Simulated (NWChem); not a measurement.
```csv
,SMILES,formula,geometry optimised at
A,CB1CN=C1,C3H6BN,PBE0/def2-SVP
B,C=C/C=C/C#N,C5H5N,B3LYP/6-31G* (spherical d)
C,[OH][Pb][Br],"PbHOBr, singlet",PBE0/def2-SVP
D,N1=[CH][GeH2][N]=C1,C2H4GeN2,PBE0/def2-SVP
```

Task: Rank by dipole moment, lowest first, as NWChem gives it at PBE/def2-SVP; def2 core potentials past Kr. Flexible species stand in one conformer each, which need not be the lowest.

Result: A (1.15 D), D (2.06 D), B (4.37 D), C (4.77 D)
